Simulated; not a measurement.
Quick settings and what they miss: BaSr₃O₄ (P1, 8 atoms in the cell)

Self-consistent single point.

```xyz
8
Lattice="5.3277 0.0000 0.0000 0.0000 5.3277 0.0000 0.0000 0.0000 5.3277" Properties=species:S:1:pos:R:3 pbc="T T T"
Ba     2.6681     2.6548     2.6586
Sr     2.6948     0.0227    -0.0170
Sr     0.0018     2.6974     0.0476
Sr     0.0023    -0.0144     2.6801
O     -0.0177     2.6686     2.6310
O      2.6909     0.0055     2.6275
O      2.6345     2.6280    -0.0102
O     -0.0194    -0.0071     0.0378
```

Method of the run: PBEsol, PAW files made with PBE (plane waves).

Base settings: basis.ecutwfc = 420 eV; kpoints.mp_grid.grid = 5 5 5; hamiltonian.xc = pbesol; hamiltonian.pseudopotentials = {kind: paw} (the program's default PAW files); scf.occupations.method = fixed.

Tight run (finer mesh or higher cutoff; not a proven limit): basis.ecutwfc: 420 eV → 590 eV; kpoints.mp_grid.grid: 5 5 5 → 7 7 7; scf.convergence.dr2_threshold: default (1e-07 eV) → 1e-09 eV. It gave top of the valence band (on the code's own zero) 7.85 eV; gap on the k-point mesh 2.51 eV; pressure -4.24 GPa; largest force (vector length) 0.180 eV/Å.

Quick runs, as changes from the base:
- A: the base itself
- B: basis.ecutwfc: 420 eV → 210 eV; kpoints.mp_grid.grid: 5 5 5 → 4 4 4; kpoints.mp_grid.shift: default → 0.5 0.5 0.5
- C: basis.ecutwfc: 420 eV → 250 eV; kpoints.mp_grid.grid: 5 5 5 → 3 3 3; scf.convergence.dr2_threshold: default (1e-07 eV) → 0.0001 eV
- D: basis.ecutwfc: 420 eV → 210 eV; kpoints.mp_grid.grid: 5 5 5 → 2 2 2; hamiltonian.xc: pbesol → lda; scf.occupations.method: fixed → fermi_dirac; kpoints.mp_grid.shift: default → 0.5 0.5 0.5; scf.occupations.width: default → 0.2 eV; scf.convergence.dr2_threshold: default (1e-07 eV) → 0.001 eV [LDA (PW92)]
- E: basis.ecutwfc: 420 eV → 335 eV; kpoints.mp_grid.grid: 5 5 5 → 6 6 6; scf.occupations.method: fixed → methfessel_paxton; kpoints.mp_grid.shift: default → 0.5 0.5 0.5; scf.occupations.width: default → 0.2 eV
- F: kpoints.mp_grid.grid: 5 5 5 → 2 2 2; hamiltonian.xc: pbesol → b3lyp [B3LYP]
- G: kpoints.mp_grid.grid: 5 5 5 → 2 2 2; hamiltonian.xc: pbesol → hse06 [HSE06]

Dashes: time of A, B, C, D, E, under 30 s; energy of D, F, G, another energy zero; count of F, G, another kind of functional, whose work the count does not hold.

Gaps are read on each run's own mesh, which may miss the band edges.

† marks runs with another functional, U, potentials or spin treatment: their distance from the tight run is not a convergence error alone.

The count of work is k-points × plane waves × bands × iterations; it is no time. Core times come from one kind of shared machine and are given to one figure; runs under 30 s give none.

Pressures in the table are the program's without its Pulay estimate, at a fixed set of plane waves; the tight run's value above holds the estimate.

The starting cell comes from a database of computed structures (which also holds hypothetical and non-ambient phases and stackings), without a prior relaxation at this level. Its atoms were displaced at random from the sites of space group no. 221. In the base run, with a pressure of about -4 GPa the cell is away from its equilibrium volume at this level.

| run | energy less tight (meV/atom) | pressure less tight (GPa) | largest miss in a force vector (eV/Å) | gap on the mesh less tight (eV) | count of work / tight | core time / tight (rough) |
|---|---|---|---|---|---|---|
| A | 2.2 | -0.21 | 0.001 | -0.001 | 0.18 | – |
| B | 2261.7 | -70.10 | 0.113 | 0.703 | 0.035 | – |
| C | 778.0 | -30.67 | 0.073 | 0.005 | 0.015 | – |
| D† | – | -79.70 | 0.148 | 2.391 | 0.0025 | – |
| E | 55.2 | -3.55 | 0.010 | 0.298 | 0.20 | – |
| F† | – | 4.46 | 0.041 | 1.920 | – | 0.5 |
| G† | – | 2.15 | 0.041 | 1.481 | – | 0.4 |

Among the runs at the tight run's level, the energy misses run from 2.2 to 2261.7 meV/atom.

Left out of this page: 1 run of the series outside the window shown, repeating another row's setting, or not comparable.

Keys are those of the program.
